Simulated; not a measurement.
# Minibands of CdS/MgS superlattices, part 4 of 4

Aim: gap, minibands and decay constants of CdS/MgS superlattices of several periods. The crystals are CdS zinc blende(001) and MgS zinc blende(001), on a common net of side 4.2 Å (+0.0 % and +4.2 % against typed lattice constants near PBE's). Layer spacings come from each crystal relaxed along the normal on that net, and the joins take bond lengths estimated from both crystals. The stacks are then relaxed. The first steps treat the bulk crystals alone.

PBE DFT, plane waves, PAW files (the session's first sound run).

So far, gap on the k-mesh (eV): step 3 (band edges, strain -0.0001, crystal CdS zinc blende(001)) 1.03; step 10 (band edges of the superlattice, atomic layers of each crystal 2×4, k-mesh 6×6×4) 2.31.

**11. Minibands and complex bands along the stacking, atomic layers of each crystal 2×4, k-mesh 6×6×4**

This step: PBE DFT, plane waves, PAW files; complex bands by layer matching along the plane's normal.

The whole cell is now the period, so open channels are minibands and Im kz is the decay through the stack.

input.yaml reads:

```yaml
crystal:
  lattice:
    - [4.2, 0.0, 0.0]
    - [0.0, 4.2, 0.0]
    - [2.1, 2.1, 8.2841354867]
  atoms:
    - { symbol: S, position: [0.502304184, 0.0023042363, -0.0046084506] }
    - { symbol: Cd, position: [0.4127220497, 0.4127220356, 0.1745559583] }
    - { symbol: S, position: [-0.1770523436, 0.3229475812, 0.3541047436] }
    - { symbol: Mg, position: [-0.2569359567, -0.2569360131, 0.5138719344] }
    - { symbol: S, position: [0.1626902543, -0.3373097465, 0.6746195417] }
    - { symbol: Mg, position: [0.0823385235, 0.0823386177, 0.8353228501] }
kpoints:
  mp_grid: { grid: [6, 6, 4] }
scf:
  occupations: { method: fixed }
  max_iter: 120
hamiltonian:
  xc: pbe
output:
  eigenvalues: true
  transmission:
    leads: [[0, 0]]
    kpoints: [[0.0, 0.0], [0.5, 0.0]]
    e_range: [-1.5, 3.81]
    de: 0.08
```

Started as:

```
$ dft run input.yaml --threads 4 --pin off --max-ram 10240MiB --backend cpu --events-out ev --progress --plain --runs-dir out
```

Numbers of over 12 decimals in the logs are rounded to 6 here.

What it wrote:

```text
[...]
Crystal: 6 atoms, lattice volume = 146.132 Å³
Basis set: ecut = 420 eV, 2855 PW (Γ)
Bands: 35, of which v1, the nominal top of the filled ones, is band 29 counted from 1 (28 counted from 0)
Symmetry: 1 space group operations
k-points: 76 of 144 (time reversal used)
[...]
SCF iter   1: F=—  HF=-14815.228592 eV  |F-HF|=—  |Δ(HF+E_count)|=         —  Δρ=5.06e-4  dr2=6.76e-4  ethr=1.77e-3  ⟨swp⟩=5.0  Hψ=8925  notcnv=0  defer=262
[...]
SCF iter   6: F=-14815.229947 eV  HF=-14815.229947 eV  |F-HF|=3.73e-8  |Δ(HF+E_count)|=   2.74e-7  Δρ=5.72e-6  dr2=6.10e-8  ethr=1.72e-10  ⟨swp⟩=9.5  Hψ=10595  notcnv=0
SCF 1 converged in 6 iterations: F = -14815.229947 eV  dr2 = 6.10e-8
[...]
transmission: 12 of 24 steps passed
transmission: 24 of 24 steps passed
SCF converged after 6 iterations
Free energy (F): -14815.229947 eV
[...]
Internal energy: -14815.229947 eV  (E = F + TS)
E sigma→0 (E₀):  -14815.229947 eV
Fermi energy:    4.123246 eV
[...]
--- Band table (eV; the first three rows and the last of 76) ---
  k-point 0: bands = [... 25 lower, 2.9860, 4.0727, 4.0753, 4.1232, 6.4293, 8.5316, 8.6019, 9.1906, ... 2 higher]
  k-point 1: bands = [... 25 lower, 3.1930, 3.7347, 3.9842, 3.9871, 6.9223, 8.0715, 8.7665, 9.0194, ... 2 higher]
  k-point 2: bands = [... 25 lower, 3.3785, 3.3789, 3.8591, 3.8627, 7.6087, 7.8214, 8.3914, 8.9397, ... 2 higher]
  k-point 75: bands = [... 25 lower, 2.5778, 2.6482, 2.9378, 2.9610, 7.9236, 8.8938, 9.1535, 9.2484, ... 2 higher]
--- Transmission ---
  basis      : 149 plane waves across, 12 finite elements along
  points     : 2, as listed
[...]
crystal 0  : S3Mg2Cd1, at the sites [0, 0], period 8.2841 Å: whole cells are its period
[...]
channels       : 0.000000e0 a spin
[...]
slowest decay  : 0.1906 /Å at (0.0000, 0.0000)
```

Wall time 17 s (4 threads of Arm Neoverse V1, shared host); peak memory 0.75 GiB.

Numbers from this step:

- decay constant at the filling level, zone centre: 0.1906 Å⁻¹
- decay constant at the filling level, slowest listed point: 0.1906 Å⁻¹

Lower lead, k parallel (0, 0); values up to 1.5 1/Å, a degenerate pair printed once or twice; energies at which all values exceed this have no row. The Im kz of the slowest decaying states by energy, zero at the highest filled level on the SCF mesh:

| energy (eV) | decay 1 (Å⁻¹) | decay 2 (Å⁻¹) | decay 3 (Å⁻¹) | decay 4 (Å⁻¹) |
| --- | --- | --- | --- | --- |
| -1.5000 | 0.813 | 1.34 | - | - |
| -1.2600 | 0.0702 | 0.0759 | 0.0759 | 0.795 |
| -1.0200 | 0.0649 | 0.777 | 1.31 | - |
| -0.7800 | 0.759 | 1.29 | - | - |
| -0.4600 | 0.131 | 0.132 | 0.735 | 1.26 |
| -0.2200 | 0.716 | 1.23 | - | - |
| 0.0200 | 0.0379 | 0.154 | 0.157 | 0.698 |
| 0.2600 | 0.127 | 0.307 | 0.308 | 0.678 |
| 0.5000 | 0.163 | 0.389 | 0.390 | 0.658 |
| 0.7400 | 0.181 | 0.446 | 0.447 | 0.637 |
| 0.9800 | 0.190 | 0.490 | 0.490 | 0.615 |
| 1.2200 | 0.190 | 0.524 | 0.525 | 0.592 |
| 1.4600 | 0.181 | 0.552 | 0.552 | 0.567 |
| 1.7800 | 0.157 | 0.532 | 0.581 | 0.581 |
| 2.0200 | 0.122 | 0.502 | 0.597 | 0.598 |
| 2.2600 | 0.0518 | 0.471 | 0.611 | 0.611 |
| 2.5000 | 0.436 | 0.621 | 0.621 | 0.826 |
| 2.7400 | 0.396 | 0.629 | 0.629 | 0.782 |
| 2.9800 | 0.351 | 0.634 | 0.634 | 0.736 |
| 3.2200 | 0.296 | 0.637 | 0.637 | 0.686 |
| 3.4600 | 0.225 | 0.633 | 0.637 | 0.637 |
| 3.7800 | 0.100 | 0.554 | 0.635 | 0.635 |

Lower lead, k parallel (0, 0). Table of Re kz of states that move upwards by energy, zero at the highest filled level on the SCF mesh:

| energy (eV) | channel 1 (Å⁻¹) | channel 2 (Å⁻¹) | channel 3 (Å⁻¹) |
| --- | --- | --- | --- |
| -1.50 | -0.219 | -0.218 | 0.320 |
| -1.34 | - | - | - |
| -1.10 | 0.0640 | 0.0645 | - |
| -0.94 | 0.183 | 0.183 | - |
| -0.78 | -0.313 | 0.307 | 0.307 |
| -0.62 | -0.259 | - | - |
| -0.38 | -0.187 | - | - |
| -0.22 | -0.288 | -0.283 | -0.135 |
| -0.06 | -0.0673 | -0.0673 | -0.0593 |
| 0.02 | - | - | - |
| 0.10 | - | - | - |
| 0.34 | - | - | - |
| 0.50 | - | - | - |
| 0.66 | - | - | - |
| 0.90 | - | - | - |
| 1.06 | - | - | - |
| 1.22 | - | - | - |
| 1.38 | - | - | - |
| 1.62 | - | - | - |
| 1.78 | - | - | - |
| 1.94 | - | - | - |
| 2.18 | - | - | - |
| 2.34 | 0.0453 | - | - |
| 2.50 | 0.112 | - | - |
| 2.66 | 0.156 | - | - |
| 2.90 | 0.213 | - | - |
| 3.06 | 0.248 | - | - |
| 3.22 | 0.285 | - | - |
| 3.38 | 0.326 | - | - |
| 3.62 | - | - | - |
| 3.78 | -0.290 | - | - |

Lower lead, k parallel (0.5, 0); values up to 1.5 1/Å, a degenerate pair printed once or twice; energies at which all values exceed this have no row. Im kz of the slowest decaying states against energy, zero at the highest filled level on the SCF mesh:

| energy (eV) | decay 1 (Å⁻¹) | decay 2 (Å⁻¹) | decay 3 (Å⁻¹) | decay 4 (Å⁻¹) |
| --- | --- | --- | --- | --- |
| -1.5000 | 0.0612 | 0.957 | 1.25 | - |
| -1.2600 | 0.857 | 1.25 | - | - |
| -1.0200 | 0.706 | 1.25 | - | - |
| -0.7800 | 0.505 | 1.27 | - | - |
| -0.4600 | 0.615 | 1.28 | - | - |
| -0.2200 | 0.137 | 0.692 | 0.692 | 1.19 |
| 0.0200 | 0.223 | 0.763 | 1.13 | - |
| 0.2600 | 0.275 | 0.798 | 1.09 | - |
| 0.5000 | 0.312 | 0.818 | 1.05 | - |
| 0.7400 | 0.339 | 0.830 | 1.01 | - |
| 0.9800 | 0.359 | 0.835 | 0.976 | - |
| 1.2200 | 0.373 | 0.837 | 0.943 | - |
| 1.4600 | 0.381 | 0.834 | 0.912 | - |
| 1.7800 | 0.386 | 0.828 | 0.870 | - |
| 2.0200 | 0.384 | 0.820 | 0.840 | - |
| 2.2600 | 0.377 | 0.810 | 0.810 | - |
| 2.5000 | 0.365 | 0.781 | 0.799 | - |
| 2.7400 | 0.349 | 0.751 | 0.786 | - |
| 2.9800 | 0.325 | 0.722 | 0.771 | - |
| 3.2200 | 0.294 | 0.692 | 0.755 | - |
| 3.4600 | 0.248 | 0.661 | 0.737 | - |
| 3.7800 | 0.0955 | 0.620 | 0.711 | 1.48 |

At the listed wavevectors the last open channel is at -0.06 eV and the next at +2.34 eV on the grid. At +1.14 eV, the grid energy nearest the filling level (the middle of the gap on the SCF mesh), the slowest state at the listed wavevectors decays with κ = 0.191 Å⁻¹, its amplitude falling by e over 5.2 Å.

**12. Relaxation, stack CdS 6 / MgS 2, atomic layers of each crystal 6×2**

This step: PBE DFT, plane waves, PAW files.

System of this step: CdS (6) / MgS (2). The cell holds 8 atoms: 4 S, 3 Cd and 1 Mg. Cell: a = 4.200 Å, b = 4.200 Å, c = 11.528 Å, α = 90.0°, β = 90.0°, γ = 90.0°. Regions: 0: CdS, 6 atoms (3 S and 3 Cd); 1: MgS, 2 atoms (1 S and 1 Mg). The structure's axis is c.

The stack is relaxed at a fixed cell, since the spacings at the joins were only estimated. The total length stays as laid.

input.yaml reads:

```yaml
crystal:
  lattice:
    - [4.2, 0.0, 0.0]
    - [0.0, 4.2, 0.0]
    - [0.0, 0.0, 11.5277250251]
  atoms:
    - { symbol: S, position: [0.5, 0.0, 0.0] }
    - { symbol: Cd, position: [0.5, 0.5, 0.1281179988] }
    - { symbol: S, position: [0.0, 0.5, 0.2562359976] }
    - { symbol: Cd, position: [0.0, 0.0, 0.3843539965] }
    - { symbol: S, position: [0.5, 0.0, 0.5124719953] }
    - { symbol: Cd, position: [0.5, 0.5, 0.6405899941] }
    - { symbol: S, position: [0.0, 0.5, 0.7648596678] }
    - { symbol: Mg, position: [0.0, 0.0, 0.8804092103] }
kpoints:
  mp_grid: { grid: [6, 6, 2] }
scf:
  occupations: { method: fixed }
  max_iter: 120
hamiltonian:
  xc: pbe
output:
  eigenvalues: false
  forces: true
relax:
  f_tol: 0.02
  max_steps: 40
```

What it wrote:

```text
[...]
Crystal: 8 atoms, lattice volume = 203.349 Å³
Basis set: ecut = 420 eV, 3923 PW (Γ), exchange–correlation on 60×60×160 points (8 copies of the dense FFT grid, shifted against one another)
Bands: 57, of which v1, the nominal top of the filled ones, is band 47 counted from 1 (46 counted from 0)
Symmetry: 4 space group operations
[...]
k-points: 32 of 72
[...]
F+E_penalty+E_count = -30302.18689319 eV   max|allowed force component| = 2.455e-3 eV/Å
  atoms:
    - { symbol: S, position: [0.5, 0.0, -0.00172792] }
    - { symbol: Cd, position: [0.5, 0.5, 0.126848] }
    - { symbol: S, position: [0.0, 0.5, 0.255223] }
    - { symbol: Cd, position: [0.0, 0.0, 0.383402] }
    - { symbol: S, position: [0.5, 0.0, 0.511609] }
    - { symbol: Cd, position: [0.5, 0.5, 0.639872] }
    - { symbol: S, position: [0.0, 0.5, 0.768477] }
    - { symbol: Mg, position: [0.0, 0.0, 0.883335] }
[...]
[key lines of the parts left out:]
SCF converged after 4 iterations
Free energy (F): -30302.186893 eV
Fermi energy:    5.477951 eV
```

The job ended after 13 s (4 threads; peak memory 0.65 GiB).

The steps of the relaxation:

| step | energy less that of the first step (eV) | largest force component (eV/Å) |
| --- | --- | --- |
| 1 | 0.0000 | 0.2391 |
| 2 | -0.0111 | 0.0254 |
| 3 | -0.0112 | 0.0025 |

Forces are held to the 4 operations that the run works with; a distortion that breaks them can't arise in this run.

The atoms that moved most (Å):

| atom | dx | dy | dz | length |
| --- | --- | --- | --- | --- |
| S7 | 0.000 | 0.000 | 0.042 | 0.042 |
| Mg8 | 0.000 | 0.000 | 0.034 | 0.034 |
| S1 | 0.000 | 0.000 | -0.020 | 0.020 |
| Cd2 | 0.000 | 0.000 | -0.015 | 0.015 |
| S3 | 0.000 | 0.000 | -0.012 | 0.012 |
| Cd4 | 0.000 | 0.000 | -0.011 | 0.011 |
| S5 | 0.000 | 0.000 | -0.010 | 0.010 |
| Cd6 | 0.000 | 0.000 | -0.008 | 0.008 |

The largest force component on a free atom ends at 0.0025 eV/Å.

**13. Band edges of the superlattice, atomic layers of each crystal 6×2, k-mesh 6×6×2**

Another period, with its own band edges.

input.yaml reads:

```yaml
crystal:
  lattice:
    - [4.2, 0.0, 0.0]
    - [0.0, 4.2, 0.0]
    - [0.0, 0.0, 11.5277250251]
  atoms:
    - { symbol: S, position: [0.5, 0.0, -0.0017279202] }
    - { symbol: Cd, position: [0.5, 0.5, 0.1268481753] }
    - { symbol: S, position: [0.0, 0.5, 0.2552227741] }
    - { symbol: Cd, position: [0.0, 0.0, 0.3834017446] }
    - { symbol: S, position: [0.5, 0.0, 0.5116094143] }
    - { symbol: Cd, position: [0.5, 0.5, 0.6398722557] }
    - { symbol: S, position: [0.0, 0.5, 0.7684773017] }
    - { symbol: Mg, position: [0.0, 0.0, 0.8833351148] }
kpoints:
  mp_grid: { grid: [6, 6, 2] }
  band_path: { path: [VBM, CBM], npoints: 24 }
scf:
  occupations: { method: fixed }
  max_iter: 120
hamiltonian:
  xc: pbe
output:
  eigenvalues: true
  write_potential: true
  write_density: true
  volumetric_format: npy
```

What it wrote:

```text
[...]
Crystal: 8 atoms, lattice volume = 203.349 Å³
Basis set: ecut = 420 eV, 3923 PW (Γ)
Bands: 57, of which v1, the nominal top of the filled ones, is band 47 counted from 1 (46 counted from 0)
Symmetry: 4 space group operations
[...]
k-points: 32 of 72
[...]
--- Band table (eV; the first three rows and the last of 32) ---
  k-point 0: bands = [... 43 lower, 4.6977, 5.4696, 5.4776, 5.4780, 6.9561, 9.0777, 9.3687, 9.4233, ... 6 higher]
  k-point 1: bands = [... 43 lower, 5.0292, 5.0298, 5.3293, 5.3295, 7.8003, 8.2180, 9.4509, 9.4733, ... 6 higher]
  k-point 2: bands = [... 43 lower, 4.7482, 4.7701, 5.2317, 5.4135, 7.8131, 9.2350, 9.4871, 9.7061, ... 6 higher]
  k-point 31: bands = [... 43 lower, 3.7730, 3.8051, 3.8053, 3.8562, 9.7832, 9.7833, 9.9993, 10.0001, ... 6 higher]
[key lines of the parts left out:]
SCF converged after 6 iterations
Free energy (F): -30302.187097 eV
Fermi energy:    5.477968 eV
```

Elapsed: 45 s, on 4 threads; peak memory 0.75 GiB.

The searched edges give 1.48 eV, as on the mesh.

Between step 7 and this run (8 atoms and atomic layers of each crystal 6×2) the value for the gap on the k-mesh moves from 2.55 eV to 1.48 eV.

**14. Minibands and complex bands along the stacking, atomic layers of each crystal 6×2**

This step: PBE DFT, plane waves, PAW files; complex bands by layer matching along the plane's normal.

The whole cell is now the period, so open channels are minibands and Im kz is the decay through the stack.

Edit input.yaml of step 13 so:

```diff
@@ -16,3 +16,2 @@
   mp_grid: { grid: [6, 6, 2] }
-  band_path: { path: [VBM, CBM], npoints: 24 }
 scf:
@@ -24,4 +23,6 @@
   eigenvalues: true
-  write_potential: true
-  write_density: true
-  volumetric_format: npy
+  transmission:
+    leads: [[0, 0]]
+    kpoints: [[0.0, 0.0], [0.5, 0.0]]
+    e_range: [-1.5, 2.98]
+    de: 0.06
```

What it wrote:

```text
[...]
Crystal: 8 atoms, lattice volume = 203.349 Å³
Basis set: ecut = 420 eV, 3923 PW (Γ)
Bands: 57, of which v1, the nominal top of the filled ones, is band 47 counted from 1 (46 counted from 0)
Symmetry: 4 space group operations
[...]
k-points: 32 of 72
[...]
k-point 31: bands = [... 43 lower, 3.7730, 3.8051, 3.8053, 3.8562, 9.7832, 9.7833, 9.9993, 10.0001, ... 6 higher]
--- Transmission ---
  basis      : 149 plane waves across, 15 finite elements along
  points     : 2, as listed
[...]
crystal 0  : S4Cd3Mg1, at the sites [0, 0], period 11.5277 Å: whole cells are its period
[...]
channels       : 0.000000e0 a spin
[...]
slowest decay  : 0.1315 /Å at (0.0000, 0.0000)
[key lines of the parts left out:]
SCF converged after 6 iterations
Free energy (F): -30302.187097 eV
Fermi energy:    5.477968 eV
```

The job ended after 19 s (4 threads; peak memory 0.87 GiB).

Lower lead, k parallel (0, 0); values up to 1.5 1/Å, a degenerate pair printed once or twice; energies at which all values exceed this have no row. Im kz of the slowest decaying states against energy, zero at the highest filled level on the SCF mesh:

| energy (eV) | decay 1 (Å⁻¹) | decay 2 (Å⁻¹) | decay 3 (Å⁻¹) | decay 4 (Å⁻¹) |
| --- | --- | --- | --- | --- |
| -1.380 | 0.0543 | 0.0551 | 1.08 | 1.15 |
| -1.200 | 1.10 | 1.49 | 1.49 | - |
| -1.020 | 0.0494 | 0.0495 | 0.0539 | 1.09 |
| -0.780 | 0.0511 | 1.07 | 1.46 | 1.46 |
| -0.600 | 1.06 | 1.45 | 1.45 | - |
| -0.420 | 0.0461 | 0.0466 | 1.05 | 1.43 |
| -0.180 | 0.0557 | 0.0558 | 0.939 | 1.11 |
| 0.000 | 0.00323 | 0.0106 | 0.0206 | 0.898 |
| 0.180 | 0.0902 | 0.216 | 0.217 | 0.864 |
| 0.420 | 0.121 | 0.313 | 0.313 | 0.823 |
| 0.600 | 0.130 | 0.362 | 0.362 | 0.795 |
| 0.780 | 0.131 | 0.400 | 0.400 | 0.768 |
| 1.020 | 0.120 | 0.441 | 0.441 | 0.733 |
| 1.200 | 0.101 | 0.466 | 0.466 | 0.707 |
| 1.380 | 0.0639 | 0.486 | 0.486 | 0.681 |
| 1.620 | 0.509 | 0.509 | 0.645 | 0.943 |
| 1.800 | 0.523 | 0.523 | 0.618 | 0.915 |
| 1.980 | 0.535 | 0.535 | 0.590 | 0.885 |
| 2.220 | 0.548 | 0.548 | 0.550 | 0.844 |
| 2.400 | 0.0306 | 0.518 | 0.555 | 0.555 |
| 2.580 | 0.0380 | 0.484 | 0.561 | 0.561 |
| 2.820 | 0.434 | 0.566 | 0.566 | 0.733 |

At the listed wavevectors the last open channel is at -0.06 eV and the next at +1.50 eV on the grid. At +0.72 eV, the grid energy nearest the filling level (the middle of the gap on the SCF mesh), the slowest state at the listed wavevectors decays with κ = 0.132 Å⁻¹, its amplitude falling by e over 7.6 Å.

**15. What came out**

| Property | Result |
| --- | --- |
| gap, 2+8 layers | 2.55 eV |
| gap, 2+4 layers | 2.31 eV |
| gap, 6+2 layers | 1.48 eV |
| least decay at +1.30 eV, listed points, 2+8 layers | 0.209 Å⁻¹ |
| least decay at +1.14 eV, listed points, 2+4 layers | 0.191 Å⁻¹ |
| least decay at +0.72 eV, listed points, 6+2 layers | 0.132 Å⁻¹ |

What this shows: The gap is smallest for 6+2 layers and largest for 2+8, a spread of 1.1 eV (1.48 to 2.55 eV). Both layers differ between these two. Thickening the second crystal alone, from 4 to 8 planes, takes the gap from 2.31 to 2.55 eV. A semilocal functional narrows gaps.

[Logs are printed without paths, hosts, clocks, repeated set-up lines and the standing remarks that a program may print on its own settings, such as how far it seeks lower states.]

[Hosts, paths, dates, database ids (printed as entryN), source tags and the programs' standing remarks are cut or masked in the printed files.]
